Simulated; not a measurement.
# 2H-YCl2 monolayer in a perpendicular field, part 2 of 2

Wanted: the out-of-plane response of the 2H-YCl2 monolayer. A positive field points along +c.

Plane-wave DFT, PBE-D3(BJ), built-in PAW.

So far. Step 2 (Relaxation): The lattice constant a goes from 3.745 to 3.692 Å.

### Step 3. Atoms held, field 0

A sawtooth potential applies the field, turning back in the middle of the vacuum. With the dipole correction the typed value is the field outside the slab. The induced dipole is small, so the SCF threshold is tight.

The cell differs from the one that the last finished run ended in (c 38.398 → 21.452 Å).

Contents of input.yaml:

```yaml
crystal:
  lattice:
    - [3.6924414332, 0.0, 0.0]
    - [-1.8462207166, 3.1977480831, 0.0]
    - [0.0, 0.0, 21.4520175122]
  atoms:
    - { symbol: Cl, position: [0.3333333333, 0.6666666667, 0.419540959], spin: 0.03 }
    - { symbol: "Y", position: [0.0, 0.0, 0.5], spin: 0.34 }
    - { symbol: Cl, position: [0.3333333333, 0.6666666667, 0.580459041], spin: 0.03 }
magnetization:
  spin_polarized: true
kpoints:
  mp_grid: { grid: [12, 12, 1] }
  band_path:
    path: [[0, 0, 0], [0.5, 0, 0], [0.33333333, 0.33333333, 0], [0, 0, 0]]
    npoints: 16
hamiltonian:
  xc: pbe
  dispersion: d3bj
scf:
  occupations: { method: fermi_dirac, width: 0.02585 }
  convergence: { dr2_threshold: 1.0e-10 }
efield:
  axis: 3
  dipole_correction: true
  ramp_position: 0.97
  ramp_width: 0.06
  amplitude: 0
output:
  dos: { projected: true, e_range: [-6, 5] }
  write_potential: true
  write_density: true
  volumetric_format: npy
  elf: true
```

Started as:

```bash
$ dft run input.yaml --threads 2 --pin off --max-ram 3072MiB --backend cpu --events-out ev --progress --plain --runs-dir out
```

Numbers of over 12 decimals in the logs are rounded to 6 here.

Log:

```text
[...]
Crystal: 3 atoms, lattice volume = 253.295 Å³
Basis set: ecut = 420 eV, 4955 PW (Γ)
Bands: 17, of which v1, the nominal top of the filled ones, is band 13 counted from 1 (12 counted from 0)
Symmetry: 6 space group operations
k-points: 19 of 144 (time reversal used)
[...]
Starting moments: Σ|m| = 0.4 μB on 3 of 3 sites
[...]
SCF iter   1: F=—  HF=-6013.270989 eV  |F-HF|=—  |Δ(HF+E_count)|=         —  Δρ=6.48e-3 (↑6.29e-3 ↓6.48e-3)  dr2=1.01e0  dr2_m=4.61e-3  M=0.305 μB ∫|m|=0.308 μB  β_m=1.00  ethr=3.10e-3  p=0.000 e·Å  D=2.26e-14 V/Å  ΔV_dip=-0.00 eV  dr2_dipole=2.51e-10  V_vac-E_F(+/−)=5.05/5.05 eV  ⟨swp⟩=9.1  Hψ=4371  notcnv=0
[...]
efield: sawtooth ramp at fractional position 0.9700 (set: `efield.ramp_position`, or a place that a band, a saddle search or an elastic batch's reference lends), width 0.0600; the density the first Hamiltonian is built on has a dipole p = 0.000 e·Å; the dipole correction subtracts the counter field D = 2.26e-14 V/Å, which shifts the + side's vacuum level by -0.00 eV against the − side's; the planar-averaged density in the ramp window peaks in size at 1.5e-7 e/Å³
[...]
SCF iter   2: F=—  HF=-6013.658161 eV  |F-HF|=—  |Δ(HF+E_count)|=   3.87e-1  Δρ=4.11e-3 (↑4.11e-3 ↓3.70e-3)  dr2=2.58e-1  dr2_m=6.47e-3  M=0.551 μB ∫|m|=0.554 μB  β_m=0.30  ethr=3.10e-3  p=-0.000 e·Å  D=-1.52e-5 V/Å  ΔV_dip=0.00 eV  dr2_dipole=2.04e-9  V_vac-E_F(+/−)=4.48/4.48 eV  ⟨swp⟩=2.3  Hψ=1235  notcnv=0  κ⁻¹=1.0e0(r=1)
[...]
density mixer auto → broyden: gapped, with few screened modes (density of states about μ 0.79 of a free-electron gas's, 12 screened modes)
SCF iter   3: F=—  HF=-6014.086583 eV  |F-HF|=—  |Δ(HF+E_count)|=   4.28e-1  Δρ=3.63e-3 (↑3.63e-3 ↓3.41e-3)  dr2=2.79e-2  dr2_m=2.09e-2  M=0.900 μB ∫|m|=0.903 μB  β_m=0.42  ethr=1.03e-3  p=0.000 e·Å  D=6.37e-6 V/Å  ΔV_dip=-0.00 eV  dr2_dipole=8.96e-10  V_vac-E_F(+/−)=3.90/3.90 eV  ⟨swp⟩=2.1  Hψ=1066  notcnv=0  κ⁻¹=7.2e-3(r=2)
[...]
SCF iter  14: F=-6014.276072 eV  HF=-6014.276072 eV  |F-HF|=3.64e-12  |Δ(HF+E_count)|=  3.12e-10  Δρ=5.53e-8 (↑5.53e-8 ↓5.34e-8)  dr2=1.45e-11  dr2_m=3.39e-13  M=1.000 μB ∫|m|=1.013 μB  ethr=1.00e-12  p=-0.000 e·Å  D=-7.36e-9 V/Å  ΔV_dip=0.00 eV  dr2_dipole=1.40e-15  V_vac-E_F(+/−)=3.96/3.96 eV  ⟨swp⟩=1.6  Hψ=1850  notcnv=0
SCF 1 converged in 14 iterations: F = -6014.276072 eV  dr2 = 1.45e-11
[...]
this state was not tested for a lower state beside it, because the mixer in use, unlike msr1, does not test its closes by its own steps (another_mixer; see scf.mixing.algorithm and scf.lower_state_search)
NSCF: frozen V_eff on 49 k-points
efield: sawtooth ramp at fractional position 0.9700 (kept from the solve that this one continues, or follows in the run), width 0.0600; the density the first Hamiltonian is built on has a dipole p = -0.000 e·Å; the dipole correction subtracts the counter field D = -7.36e-9 V/Å, which shifts the + side's vacuum level by +0.00 eV against the − side's; the planar-averaged density in the ramp window peaks in size at 2.0e-7 e/Å³
SCF converged after 14 iterations
Magnetization: 1.0000 μB (13.0000 up, 12.0000 down)
Absolute magnetization: 1.0131 μB (∫|ρ↑−ρ↓|, with the PAW one-centre terms)
[...]
Per-site moments (μB) at R_I (Å): [(0.029939, 1.131470), (0.339348, 1.131470), (0.029939, 1.131470)]
Free energy (F): -6014.276072 eV
[...]
Internal energy: -6014.276067 eV  (E = F + TS)
E sigma→0 (E₀):  -6014.276070 eV
Entropy (-TS):   -0.000005 eV (-0.002 meV/atom)
Fermi energy:    -0.411460 eV
Dipole field:    D = 0.000000 V/Å  (p = 0.000000 e·Å, saw-weighted, corrected)
Work function:   Φ+ = 3.9597 eV   Φ− = 3.9597 eV
Levels:          The Fermi level and band energies are counted from a zero that moves with the ramp; work functions are not
[...]
--- Band table (eV; the first three rows and the last of 38) ---
  k-point 0 ↑: bands = [... 9 lower, -5.2992, -5.0638, -5.0638, -0.5975, 0.9505, 0.9505, 0.9641, 2.0038]
  k-point 1 ↑: bands = [... 9 lower, -5.2919, -5.1139, -5.0859, -0.6503, 0.9432, 1.0302, 1.2378, 1.8646]
  k-point 2 ↑: bands = [... 9 lower, -5.2751, -5.2446, -5.1471, -0.8413, 1.0501, 1.2778, 1.7519, 1.9279]
  k-point 18 ↓: bands = [... 9 lower, -6.1053, -5.7515, -5.3579, 0.6845, 2.3199, 2.7742, 3.1567, 3.4990]
```

Elapsed: 56 s, on 2 threads of Intel Xeon at 2.50GHz (Skylake/Cascade Lake), shared host; peak memory 0.56 GiB; 70 s of CPU time.

Reading the cycles: dr2 is the Hartree energy of the density residual (eV), the measure of convergence; HF is the Harris–Foulkes estimate of the energy, which meets the free energy F at convergence.

Numbers from this step:

```yaml
total_moment: 1.0000 μB
site_moments: 0.02994, 0.3393, 0.02994 μB
dipole_along_the_normal: 5.23e-8 e·Å
gap_along_the_path: 0.4043 eV
ionisation_energy_upper_face: 4.146 eV
electron_affinity_upper_face: 3.741 eV
gap_the_smaller_of_path_and_mesh: 0.4043 eV
```

Running mean over a fixed 2.5 Å (it still follows the layers) of the planar mean; the ramp of the sawtooth is left out. Electron's electrostatic potential energy less the Fermi level against z:

```csv
z (Å),electron's electrostatic potential energy less the Fermi level (eV)
3.0,3.96
3.5,3.96
4.0,3.96
4.5,3.96
5.0,3.96
5.5,3.96
6.0,3.95
6.5,3.89
7.0,3.58
7.5,2.24
8.0,0.0884
8.5,-1.76
9.0,-3.85
9.5,-6.82
10.0,-8.70
10.5,-8.53
11.0,-8.58
11.5,-8.62
12.0,-6.54
12.5,-3.59
13.0,-1.60
13.5,0.296
14.0,2.43
14.5,3.63
15.0,3.90
15.5,3.95
16.0,3.96
16.5,3.96
17.0,3.96
17.5,3.96
18.0,3.96
```

The density of states has structure finer than the step of the table below, so its rows give means over 0.2 eV, whole bins alone (the curve runs from -6 to 1.97 eV). Peaks (eV: height): total -5.94: 11.6, -5.31: 9.08, -4.87: 22.1, -4.79: 17.2, -0.73: 3.39, 0.53: 3.51, 1.36: 3.64; up -5.92: 6.57, -5.31: 4.67, -4.87: 11.0, -0.73: 3.39, 1.36: 3.64; down -5.94: 5.31, -5.81: 7.06, -5.26: 4.65, -4.87: 11.1, -4.79: 14.0, 0.53: 3.51.

The density of states by energy, zero at the Fermi level of the run, which the smearing sets inside the gap; means over each step; values in states/eV a cell:

```csv
energy (eV),total,up,down
-5.8,5.37,1.74,3.63
-5.6,2.09,1.08,1.01
-5.4,5.30,2.97,2.33
-5.2,6.18,2.79,3.39
-5.0,6.93,4.28,2.66
-4.8,12.8,5.48,7.35
-4.6,1.75,0.551,1.20
-4.4,0,0,0
-4.2,0,0,0
-4.0,0,0,0
-3.8,0,0,0
-3.6,0,0,0
-3.4,0,0,0
-3.2,0,0,0
-3.0,0,0,0
-2.8,0,0,0
-2.6,0,0,0
-2.4,0,0,0
-2.2,0,0,0
-2.0,0,0,0
-1.8,0,0,0
-1.6,0,0,0
-1.4,0,0,0
-1.2,0,0,0
-1.0,0.301,0.301,0
-0.8,2.22,2.22,0
-0.6,1.48,1.48,0
-0.4,0.826,0.826,0
-0.2,0.222,0.222,0
0.0,0,0,0
0.2,0.474,0,0.474
0.4,1.66,0,1.66
0.6,1.81,0,1.81
0.8,0.980,0,0.980
1.0,0.199,0,0.199
1.2,3.1e-4,0,3.1e-4
1.4,1.23,1.23,0
1.6,0.982,0.982,0
1.8,0.990,0.984,0.00585
```

Projected DOS per atom over height of the atomic layer and energy from the Fermi level. Layers: Cl Y Cl from below.

Values in states/eV, 22 rows by 3 columns, each cell a mean:
```
0.10 0.99 0.10
0.07 0.68 0.07
0.00 0.10 0.00
0.05 1.01 0.05
0.05 1.31 0.05
0.00 0.01 0.00
0.05 0.56 0.05
0.09 1.56 0.09
0.01 0.16 0.01
0.00 0.00 0.00
0.00 0.00 0.00
0.00 0.00 0.00
0.00 0.00 0.00
0.00 0.00 0.00
0.00 0.00 0.00
0.00 0.00 0.00
0.00 0.00 0.00
0.00 0.00 0.00
3.90 0.38 3.90
2.86 0.50 2.86
1.98 0.39 1.98
2.37 0.70 2.37
```
Columns: height of the atomic layer (Å) from 9 to 12.5; rows upwards: energy from the Fermi level (eV) from -5.96 to 1.96.

Projected DOS per atom, spin up over height of the atomic layer and energy from the Fermi level. Layers: Cl Y Cl from below.

Ten even steps from '_' (0.00 states/eV) to '@' (1.72 states/eV), each cell a mean:
```
__==__
__--__
______
______
______
______
__--__
__@@__
______
______
______
______
______
______
______
______
______
______
@@__@@
%%..%%
**..**
**..**
```
Columns: height of the atomic layer (Å) from 9 to 12.5; rows upwards: energy from the Fermi level (eV) from -5.96 to 1.96.

Projected DOS per atom, spin down over height of the atomic layer and energy from the Fermi level. Layers: Cl Y Cl from below.

Values in states/eV, 22 rows by 3 columns, each cell a mean:
```
0.02 0.22 0.02
0.00 0.00 0.00
0.00 0.10 0.00
0.05 1.01 0.05
0.05 1.31 0.05
0.00 0.00 0.00
0.00 0.00 0.00
0.00 0.00 0.00
0.00 0.00 0.00
0.00 0.00 0.00
0.00 0.00 0.00
0.00 0.00 0.00
0.00 0.00 0.00
0.00 0.00 0.00
0.00 0.00 0.00
0.00 0.00 0.00
0.00 0.00 0.00
0.00 0.00 0.00
2.18 0.21 2.18
1.36 0.25 1.36
0.89 0.16 0.89
1.30 0.37 1.30
```
Columns: height of the atomic layer (Å) from 9 to 12.5; rows upwards: energy from the Fermi level (eV) from -5.96 to 1.96.

Deep bands are left out, so band numbers here count from the lowest band kept and differ from the log's. Electronic bands along the path, in eV, zero at the Fermi level of the run, which the smearing sets inside the gap; # counts the bands kept:

```csv
point,up #7,up #8,up #9,up #10,down #7,down #8,down #9,down #10
Γ,-0.19,1.36,1.36,1.38,0.86,1.89,2.04,2.04
halfway,-0.68,1.77,2.11,2.21,0.49,2.32,2.44,2.78
M,-0.95,2.44,3.03,3.47,0.22,2.74,3.61,3.66
halfway,-0.65,2.52,2.85,3.34,0.59,3.14,3.21,3.54
K,-0.28,2.09,2.93,3.12,1.10,2.73,3.19,3.57
halfway,-0.70,1.61,2.44,2.65,0.53,2.14,2.66,3.20
Γ,-0.19,1.36,1.36,1.38,0.86,1.89,2.04,2.04
```

Spin density in the ca plane at fractional y = 0.667, with atoms of Cl within 0.2 Å of it.

Ten even steps from '0' (-0.003 e/Å³) to '9' (0.078 e/Å³), each cell a mean:
```
00000000000000000000012589521000000000000000
00000000000000000000012599521000000000000000
00000000000000000000012488421000000000000000
00000000000000000000001355310000000000000000
00000000000000000011000122100011000000000000
00000000000000000111000001000011100000000000
00000000000000000111000000000012100000000000
00000000000000000011000011000011100000000000
00000000000000000001000123100010000000000000
00000000000000000000001356310000000000000000
```
Columns run along c (16.0 Å, from fractional 0.09 to 0.83 of the cell), rows up along a (3.7 Å). Atoms in or near the plane, at fractional coordinates: Cl at (0.42, 0.33), Cl at (0.58, 0.33).

Valence density in the ca plane at fractional y = 0.667, with atoms of Cl within 0.2 Å of it. It is the smooth field of the valence electrons, not physical close to the nuclei.

Ten even steps from '0' (0.0 e/Å³) to '9' (1.6 e/Å³), each cell a mean:
```
00000000000000000000000112100000000000000000
00000000000000000000000122100000000000000000
00000000000000000000000111100000000000000000
00000000000000000012221100012221000000000000
00000000000000000147863100126874100000000000
00000000000000000279795100159898200000000000
00000000000000000396396200169369300000000000
00000000000000000279994100149997200000000000
00000000000000000136752100125763100000000000
00000000000000000011211111111211000000000000
```
Columns run along c (16.0 Å, from fractional 0.09 to 0.83 of the cell), rows up along a (3.7 Å). Atoms in or near the plane, at fractional coordinates: Cl at (0.42, 0.33), Cl at (0.58, 0.33).

Electrostatic potential energy in the ca plane at fractional y = 0.667, with atoms of Cl within 0.2 Å of it. With pseudopotentials it is smooth inside the atoms' cores, unlike the true potential.

Ten even steps from '0' (-45 eV) to '9' (4 eV), each cell a mean:
```
99999999999999999999998777789999999999999999
99999999999999999999998766789999999999999999
99999999999999999999998777789999999999999999
99999999999999999998888888888889999999999999
99999999999999999974358888885347999999999999
99999999999999999830016899861003899999999999
99999999999999999820005899850002799999999999
99999999999999999840017899872004899999999999
99999999999999999985468888886457999999999999
99999999999999999999888888888899999999999999
```
Columns run along c (16.0 Å, from fractional 0.09 to 0.83 of the cell; values clipped at the 3rd and 97th percentile), rows up along a (3.7 Å). Atoms in or near the plane, at fractional coordinates: Cl at (0.42, 0.33), Cl at (0.58, 0.33).

The gap is 0.40 eV, with the valence edge 4.15 eV and the conduction edge 3.74 eV under the upper vacuum level.

### Step 4. Atoms held, field 0.1 V/Å

Edit input.yaml of step 3 so:

```diff
@@ -25,7 +25,6 @@
   dipole_correction: true
-  ramp_position: 0.97
-  ramp_width: 0.06
-  amplitude: 0
+  ramp_position: 0.9403
+  ramp_width: 0.1193
+  amplitude: 0.1
 output:
-  dos: { projected: true, e_range: [-6, 5] }
   write_potential: true
@@ -33,2 +32 @@
   volumetric_format: npy
-  elf: true
```

Log:

```text
[...]
Crystal: 3 atoms, lattice volume = 253.295 Å³
Basis set: ecut = 420 eV, 4955 PW (Γ)
Bands: 17, of which v1, the nominal top of the filled ones, is band 13 counted from 1 (12 counted from 0)
Symmetry: 6 space group operations
k-points: 19 of 144 (time reversal used)
[...]
Starting moments: Σ|m| = 0.4 μB on 3 of 3 sites
[...]
k-point 0 ↑: bands = [... 9 lower, -5.3027, -5.0609, -5.0609, -0.5979, 0.9502, 0.9502, 0.9630, 2.0035]
  k-point 1 ↑: bands = [... 9 lower, -5.2965, -5.1098, -5.0847, -0.6507, 0.9427, 1.0300, 1.2360, 1.8638]
  k-point 2 ↑: bands = [... 9 lower, -5.2924, -5.2280, -5.1468, -0.8416, 1.0492, 1.2775, 1.7485, 1.9277]
  k-point 18 ↓: bands = [... 9 lower, -6.1041, -5.7504, -5.3569, 0.6842, 2.3196, 2.7737, 3.1562, 3.4987]
[key lines of the parts left out:]
SCF converged after 14 iterations
Magnetization: 1.0000 μB (13.0000 up, 12.0000 down)
Free energy (F): -6014.277555 eV
Fermi energy:    -0.411824 eV
Dipole field:    D = 0.021183 V/Å  (p = 0.029651 e·Å, saw-weighted, corrected)
```

It took 49 s on 2 threads; peak memory 0.57 GiB.

The dipole is 0.0297 e·Å, and the gap 0.404 eV.

### Step 5. Single point, field -0.1 V/Å

Edit input.yaml of step 4 so:

```diff
@@ -27,3 +27,3 @@
   ramp_width: 0.1193
-  amplitude: 0.1
+  amplitude: -0.1
 output:
```

Log:

```text
[...]
Crystal: 3 atoms, lattice volume = 253.295 Å³
Basis set: ecut = 420 eV, 4955 PW (Γ)
Bands: 17, of which v1, the nominal top of the filled ones, is band 13 counted from 1 (12 counted from 0)
Symmetry: 6 space group operations
k-points: 19 of 144 (time reversal used)
[...]
Starting moments: Σ|m| = 0.4 μB on 3 of 3 sites
[...]
k-point 0 ↑: bands = [... 9 lower, -5.3029, -5.0610, -5.0610, -0.5981, 0.9500, 0.9500, 0.9629, 2.0033]
  k-point 1 ↑: bands = [... 9 lower, -5.2967, -5.1100, -5.0849, -0.6509, 0.9425, 1.0298, 1.2358, 1.8637]
  k-point 2 ↑: bands = [... 9 lower, -5.2926, -5.2281, -5.1470, -0.8417, 1.0491, 1.2774, 1.7483, 1.9275]
  k-point 18 ↓: bands = [... 9 lower, -6.1043, -5.7506, -5.3571, 0.6840, 2.3194, 2.7736, 3.1560, 3.4986]
[key lines of the parts left out:]
SCF converged after 14 iterations
Magnetization: 1.0000 μB (13.0000 up, 12.0000 down)
Free energy (F): -6014.277555 eV
Fermi energy:    -0.411993 eV
Dipole field:    D = -0.021183 V/Å  (p = -0.029651 e·Å, saw-weighted, corrected)
```

Run time: 47 s. Hardware: 2 threads; peak memory 0.57 GiB.

The dipole is -0.0297 e·Å, and the gap 0.404 eV.

### Step 6. Response, atoms held

This step: plane-wave DFT, PBE-D3(BJ), built-in PAW; response to a field along the normal, atoms held.

The dipoles give the slope, and the difference of two potentials shows where the field is screened.

Numbers from this step:

```yaml
equivalent_conductor_thickness_p_eps_0ae: 4.544 Å
distance_between_the_outer_atoms: 3.452 Å
```

Dipole of the cell against applied field:

```csv
applied field (V/Å),dipole of the cell (e·Å)
-0.1000,-0.0297
0.0000,5.2e-8
0.1000,0.0297
```

The total moment stays at 1.000 μB for applied field from -0.1 to 0.1 V/Å.

Local field over the applied field, running mean. From the potentials at -0.1 and 0.1 V/Å; running mean over 2.5 Å. Table of local field over applied field by z:

```csv
z (Å),local field over applied field
4.5,0.999
5.0,0.998
5.5,0.995
6.0,0.984
6.5,0.953
7.0,0.877
7.5,0.744
8.0,0.582
8.5,0.421
9.0,0.290
9.5,0.207
10.0,0.182
10.5,0.184
11.0,0.184
11.5,0.182
12.0,0.213
12.5,0.301
13.0,0.435
13.5,0.598
14.0,0.759
14.5,0.887
15.0,0.958
15.5,0.986
16.0,0.995
16.5,0.999
17.0,1.000
```

Electrons, planar mean, per unit field. The induced electron density by z:

```csv
z (Å),induced electron density (e/Å³ per V/Å)
4.02,8.0e-7
4.32,1.5e-6
4.77,3.8e-6
5.07,7.3e-6
5.51,2.0e-5
5.81,4.1e-5
6.26,1.2e-4
6.55,2.3e-4
6.85,4.5e-4
7.30,0.00115
7.60,0.00200
8.04,0.00346
8.34,0.00332
8.79,0.00154
9.09,6.9e-4
9.39,9.2e-5
9.83,-8.8e-4
10.13,-3.0e-4
10.58,2.0e-4
10.88,-2.0e-4
11.32,3.0e-4
11.62,8.8e-4
12.07,-9.2e-5
12.36,-6.9e-4
12.66,-0.00154
13.11,-0.00332
13.41,-0.00346
13.85,-0.00200
14.15,-0.00115
14.60,-4.5e-4
14.90,-2.3e-4
15.20,-1.2e-4
15.64,-4.1e-5
15.94,-2.0e-5
16.39,-7.3e-6
16.68,-3.8e-6
17.13,-1.5e-6
17.43,-8.0e-7
```

By hand: between -0.1 and 0.1 V/Å the dipole changes by 0.05930 e·Å, a slope of 0.2965 e·Å²/V. A perfect conductor of thickness t has p = ε₀AEt, so t = 180.95 × 0.2965 / 11.807 = 4.54 Å (e/ε₀ = 180.95 V·Å, A in Å²).

The induced dipole is that of a conductor 4.54 Å thick.

### Step 7. What came out

```json
{"gap without field": "0.404 eV", "ionisation energy, upper face": "4.15 eV", "electron affinity, upper face": "3.74 eV", "equivalent conductor thickness, atoms held": "4.54 Å"}
```

What this shows: The induced dipole equals that of a perfect conductor 4.54 Å thick, while the outer atoms lie 3.45 Å apart; an out-of-plane ε follows only once a thickness t is chosen, by 1 − 1/ε = 4.54 Å / t. The gap stays within 0.01 eV of 0.40 eV over the fields run, up to 0.1 V/Å in size. Semilocal functionals give gaps that are too small, and excitons are not included. The magnetic order is the one reached from the typed start; other orders were not compared. Spin-orbit coupling is left out.

[Logs are printed without paths, hosts, clocks, repeated set-up lines and the standing remarks that a program may print on its own settings, such as how far it seeks lower states.]

[Hosts, paths, dates, database ids (printed as entryN), source tags and the programs' standing remarks are cut or masked in the printed files.]

[Maps of the electrostatic potential energy from the program leave out the sawtooth potential of an applied field or a dipole correction, so their vacuum need not be flat; planar profiles and work functions include it.]
